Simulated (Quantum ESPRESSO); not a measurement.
# MnFeSi2 (B20 Mn2Fe2Si4): parallel and opposed starts, part 2 of 2

A self-consistent run ends on one state, which hangs on the start. Several orders of MnFeSi2 (B20 Mn2Fe2Si4) are started in Quantum ESPRESSO and their energies compared.

Quantum ESPRESSO 7.5; PBE; plane waves with GBRV 1.5 PBE potentials, no spin-orbit coupling.

So far: Starting point; Run 1 (ferro ++++).

### Step 3. Start 2: antiferro +−+−

pw.in

```
&CONTROL
  calculation = 'scf'
  prefix = 'pwscf'
  outdir = './tmp'
  pseudo_dir = './pseudo'
  disk_io = 'nowf'
/
&SYSTEM
  ibrav = 0
  celldm(1) = 8
  nat = 8
  ntyp = 5
  ecutwfc = 40
  ecutrho = 280
  nbnd = 51
  occupations = 'smearing'
  smearing = 'fd'
  degauss = 0.00367493
  nspin = 2
  starting_magnetization(1) = 0.0938
  starting_magnetization(2) = -0.0938
  starting_magnetization(3) = 0.1333
  starting_magnetization(4) = -0.1333
  starting_magnetization(5) = 0
/
&ELECTRONS
  conv_thr = 1.6d-08
  electron_maxstep = 150
  mixing_beta = 0.3
/
ATOMIC_SPECIES
Fe1    55.8450 fe_pbe_v1.5.uspp.F.UPF
Fe2    55.8450 fe_pbe_v1.5.uspp.F.UPF
Mn1    54.9380 mn_pbe_v1.5.uspp.F.UPF
Mn2    54.9380 mn_pbe_v1.5.uspp.F.UPF
Si     28.0850 si_pbe_v1.uspp.F.UPF
CELL_PARAMETERS alat
   1.0687582313587    0.0000000000000    0.0000000000000
   0.0000000000000    1.0687582313587    0.0000000000000
   0.0000000000000    0.0000000000000    1.0687582313587
ATOMIC_POSITIONS crystal
Fe1     0.1367500000    0.1367500000    0.1367500000
Fe2     0.3632500000    0.8632500000    0.6367500000
Mn1     0.8632500000    0.6367500000    0.3632500000
Mn2     0.6367500000    0.3632500000    0.8632500000
Si      0.8438000000    0.8438000000    0.8438000000
Si      0.6562000000    0.1562000000    0.3438000000
Si      0.1562000000    0.3438000000    0.6562000000
Si      0.3438000000    0.6562000000    0.1562000000
K_POINTS automatic
10 10 10 0 0 0
```

Started as:

```sh
$ OMP_NUM_THREADS=1 mpirun -n 4 pw.x -nk 4 -in pw.in > pw.out
```

The log of the run:

```text
[banner, memory and clock lines left out]
Program PWSCF v.7.5 starts

     bravais-lattice index     =            0
     lattice parameter (alat)  =       8.0000  a.u.
     unit-cell volume          =     625.0408 (a.u.)^3
     number of atoms/cell      =            8
     number of atomic types    =            5
     number of electrons       =        78.00
     number of Kohn-Sham states=           51
     kinetic-energy cutoff     =      40.0000  Ry
     charge density cutoff     =     280.0000  Ry
     scf convergence threshold =      1.6E-08
     mixing beta               =       0.3000
     number of iterations used =            8  plain     mixing
     Exchange-correlation= SLA  PW   PBE  PBE
                           (   1   4   3   4   0   0   0)

     celldm(1)=   8.000000  celldm(2)=   0.000000  celldm(3)=   0.000000
     celldm(4)=   0.000000  celldm(5)=   0.000000  celldm(6)=   0.000000

     crystal axes: (cart. coord. in units of alat)
               a(1) = (   1.068758   0.000000   0.000000 )
               a(2) = (   0.000000   1.068758   0.000000 )
               a(3) = (   0.000000   0.000000   1.068758 )

     reciprocal axes: (cart. coord. in units 2 pi/alat)
               b(1) = (  0.935665  0.000000  0.000000 )
               b(2) = (  0.000000  0.935665  0.000000 )
               b(3) = (  0.000000  0.000000  0.935665 )

     PseudoPot. # 1 for Fe read from file:
     fe_pbe_v1.5.uspp.F.UPF
     Pseudo is Ultrasoft + core correction, Zval = 16.0

     PseudoPot. # 2 for Fe read from file:
     fe_pbe_v1.5.uspp.F.UPF
     Pseudo is Ultrasoft + core correction, Zval = 16.0

     PseudoPot. # 3 for Mn read from file:
     mn_pbe_v1.5.uspp.F.UPF
     Pseudo is Ultrasoft + core correction, Zval = 15.0

     PseudoPot. # 4 for Mn read from file:
     mn_pbe_v1.5.uspp.F.UPF
     Pseudo is Ultrasoft + core correction, Zval = 15.0

     PseudoPot. # 5 for Si read from file:
     si_pbe_v1.uspp.F.UPF
     Pseudo is Ultrasoft + core correction, Zval =  4.0

     atomic species   valence    mass     pseudopotential
     Fe1              16.00    55.84500     Fe( 1.00)
     Fe2              16.00    55.84500     Fe( 1.00)
     Mn1              15.00    54.93800     Mn( 1.00)
     Mn2              15.00    54.93800     Mn( 1.00)
     Si                4.00    28.08500     Si( 1.00)

     Starting magnetic structure
     atomic species   magnetization
     Fe1             0.094
     Fe2            -0.094
     Mn1             0.133
     Mn2            -0.133
     Si              0.000

     No symmetry found

   Cartesian axes

     site n.     atom                  positions (alat units)
         1        Fe1    tau(   1) = (   0.1461527   0.1461527   0.1461527  )
         2        Fe2    tau(   2) = (   0.3882264   0.9226055   0.6805318  )
         3        Mn1    tau(   3) = (   0.9226055   0.6805318   0.3882264  )
         4        Mn2    tau(   4) = (   0.6805318   0.3882264   0.9226055  )
         5        Si     tau(   5) = (   0.9018182   0.9018182   0.9018182  )
         6        Si     tau(   6) = (   0.7013192   0.1669400   0.3674391  )
         7        Si     tau(   7) = (   0.1669400   0.3674391   0.7013192  )
         8        Si     tau(   8) = (   0.3674391   0.7013192   0.1669400  )

     number of k points=   504  Fermi-Dirac smearing, width (Ry)=  0.0037

     Number of k-points >= 100: set verbosity='high' to print them.

     Dense  grid:    49509 G-vectors     FFT dimensions: (  45,  45,  45)

     Smooth grid:    21367 G-vectors     FFT dimensions: (  36,  36,  36)

     Check: negative core charge=   -0.000037
     Generating pointlists ...
     new r_m :   0.2237 (alat units)  1.7896 (a.u.) for type    1
     new r_m :   0.2237 (alat units)  1.7896 (a.u.) for type    2
     new r_m :   0.2237 (alat units)  1.7896 (a.u.) for type    3
     new r_m :   0.2237 (alat units)  1.7896 (a.u.) for type    4
     new r_m :   0.2237 (alat units)  1.7896 (a.u.) for type    5

     Initial potential from superposition of free atoms

     starting charge      74.9971, renormalised to      78.0000
     Starting wfcs are   68 randomized atomic wfcs

     Self-consistent Calculation

     iteration #  1     ecut=    40.00 Ry     beta= 0.30
     Davidson diagonalization with overlap
     ethr =  1.00E-02,  avg # of iterations =  4.1

     total energy              =    -953.39361172 Ry
     estimated scf accuracy    <      22.63685001 Ry

     total magnetization       =    -0.00 Bohr mag/cell
     absolute magnetization    =     2.14 Bohr mag/cell

     iteration #  2     ecut=    40.00 Ry     beta= 0.30
     Davidson diagonalization with overlap
     ethr =  1.00E-02,  avg # of iterations =  4.0

     total energy              =    -957.05346829 Ry
     estimated scf accuracy    <     100.41640879 Ry

     total magnetization       =     0.00 Bohr mag/cell
     absolute magnetization    =     0.57 Bohr mag/cell

     [... further iterations left out ...]

     iteration # 46     ecut=    40.00 Ry     beta= 0.30
     Davidson diagonalization with overlap
     ethr =  1.38E-10,  avg # of iterations =  2.0

     total energy              =    -961.76358486 Ry
     estimated scf accuracy    <       0.00000009 Ry

     total magnetization       =    -0.00 Bohr mag/cell
     absolute magnetization    =     1.30 Bohr mag/cell

     iteration # 47     ecut=    40.00 Ry     beta= 0.30
     Davidson diagonalization with overlap
     ethr =  1.20E-10,  avg # of iterations =  4.0

     Magnetic moment per site  (integrated on atomic sphere of radius R)
     atom   1 (R=0.224)  charge= 14.1291  magn=  0.4661
     atom   2 (R=0.224)  charge= 14.1289  magn= -0.4658
     atom   3 (R=0.224)  charge= 12.9938  magn= -0.0023
     atom   4 (R=0.224)  charge= 12.9938  magn=  0.0001
     atom   5 (R=0.224)  charge=  1.7338  magn=  0.0011
     atom   6 (R=0.224)  charge=  1.7332  magn= -0.0010
     atom   7 (R=0.224)  charge=  1.7298  magn= -0.0007
     atom   8 (R=0.224)  charge=  1.7298  magn=  0.0007

     End of self-consistent calculation

     Number of k-points >= 100: set verbosity='high' to print the bands.

     the Fermi energy is    15.6964 ev

!    total energy              =    -961.76358544 Ry
     estimated scf accuracy    <       0.00000002 Ry
     smearing contrib. (-TS)   =      -0.00485335 Ry
     internal energy E=F+TS    =    -961.75873210 Ry

     The total energy is F=E-TS. E is the sum of the following terms:
     one-electron contribution =    -537.05276917 Ry
     hartree contribution      =     311.95444107 Ry
     xc contribution           =    -129.34092038 Ry
     ewald contribution        =    -607.31948362 Ry

     total magnetization       =    -0.00 Bohr mag/cell
     absolute magnetization    =     1.30 Bohr mag/cell

     convergence has been achieved in  47 iterations
```

Elapsed: 56 min, on 4 MPI ranks of Intel Xeon at 2.70GHz, shared host; peak memory 2.6 GiB.

Spin moment in the atom's sphere by atom:

| atom | spin moment in the atom's sphere (μB) |
| --- | --- |
| Fe1 | 0.466 |
| Fe2 | -0.466 |
| Mn3 | -0.002 |
| Mn4 | 0.000 |
| Si5 | 0.001 |
| Si6 | -0.001 |
| Si7 | -0.001 |
| Si8 | 0.001 |

Read from the output:

* smearing term TS: 0.06603 eV
* magnetization: 0 μB
* absolute magnetization: 1.303 μB
* final state: antiferromagnetic

The typed signs were not kept.

### Step 4. Start 3: no spin polarisation

pw.in

```
&CONTROL
  calculation = 'scf'
  prefix = 'pwscf'
  outdir = './tmp'
  pseudo_dir = './pseudo'
  disk_io = 'nowf'
/
&SYSTEM
  ibrav = 0
  celldm(1) = 8
  nat = 8
  ntyp = 3
  ecutwfc = 40
  ecutrho = 280
  nbnd = 51
  occupations = 'smearing'
  smearing = 'fd'
  degauss = 0.00367493
/
&ELECTRONS
  conv_thr = 1.6d-08
  electron_maxstep = 150
  mixing_beta = 0.3
/
ATOMIC_SPECIES
Fe     55.8450 fe_pbe_v1.5.uspp.F.UPF
Mn     54.9380 mn_pbe_v1.5.uspp.F.UPF
Si     28.0850 si_pbe_v1.uspp.F.UPF
CELL_PARAMETERS alat
   1.0687582313587    0.0000000000000    0.0000000000000
   0.0000000000000    1.0687582313587    0.0000000000000
   0.0000000000000    0.0000000000000    1.0687582313587
ATOMIC_POSITIONS crystal
Fe      0.1367500000    0.1367500000    0.1367500000
Fe      0.3632500000    0.8632500000    0.6367500000
Mn      0.8632500000    0.6367500000    0.3632500000
Mn      0.6367500000    0.3632500000    0.8632500000
Si      0.8438000000    0.8438000000    0.8438000000
Si      0.6562000000    0.1562000000    0.3438000000
Si      0.1562000000    0.3438000000    0.6562000000
Si      0.3438000000    0.6562000000    0.1562000000
K_POINTS automatic
10 10 10 0 0 0
```

The log of the run:

```text
     [... lines left out ...]
Program PWSCF v.7.5 starts
     [... lines left out ...]
     number of atoms/cell      =            8
     [... lines left out ...]
     number of electrons       =        78.00
     number of Kohn-Sham states=           51
     kinetic-energy cutoff     =      40.0000  Ry
     charge density cutoff     =     280.0000  Ry
     scf convergence threshold =      1.6E-08
     [... lines left out ...]
      2 Sym. Ops. (no inversion) found ( 1 have fractional translation)
     [... lines left out ...]
     number of k points=   312  Fermi-Dirac smearing, width (Ry)=  0.0037
     [... lines left out ...]
     iteration # 15     ecut=    40.00 Ry     beta= 0.30
     [... lines left out ...]
     the Fermi energy is    15.6767 ev
!    total energy              =    -961.76329826 Ry
     estimated scf accuracy    <       0.00000001 Ry
     smearing contrib. (-TS)   =      -0.00535749 Ry
     [... lines left out ...]
     convergence has been achieved in  15 iterations
```

The job ended after 5.5 min (4 MPI ranks; peak memory 1.1 GiB).

Numbers from this step:

```
smearing term TS : 0.07289 eV
final state      : non-magnetic (no spin polarisation)
```

### Step 5. Ranking

An order is kept where moments of 0.15 μB or more survive with the typed signs; meshes match where a doubled cell samples the same k points as the first cell.

Orders:

| start | final state | typed order kept | energy over the lowest (meV a seeded atom) | largest site moment (μB) | net moment (μB a cell of the first run) | mesh matched | CPU time (s) |
| --- | --- | --- | --- | --- | --- | --- | --- |
| ferro ++++ | ferromagnetic | yes | 0 | 0.7669 | 2.006 | yes | 10232 |
| antiferro +-+- | antiferromagnetic | no | 14.37 | 0.4661 | 0.002022 | yes | 13352 |
| no spin polarisation | non-magnetic | - | 15.35 | 0 | 0 | yes | 1315 |

### Step 6. What came out

```yaml
lowest_state_found: ferromagnetic (from ferro ++++)
largest_site_moment: 0.767 μB
next_state_with_moments: antiferromagnetic, 14.4 meV a seeded atom higher
state_without_moments: 15.3 meV a seeded atom higher
```

**Reading.** At this level spin polarisation gains little. 1 start left the typed signs, so such an energy belongs to the state reached, not the one typed. Only these 3 starts were compared; other wavevectors, canted and longer-period orders were not.

[Logs and program files are shortened in this print: banners, set-up blocks, solver, clock and traceback lines can be left out without a mark of their own.]

[Logs are printed without paths, hosts, clocks, repeated set-up lines and the standing remarks that a program may print on its own settings, such as how far it seeks lower states.]

[Hosts, paths, dates, database ids (printed as entryN), source tags and the programs' standing remarks are cut or masked in the printed files.]

[Where a cell is said to come from a database of computed structures, the database is the Materials Project.]
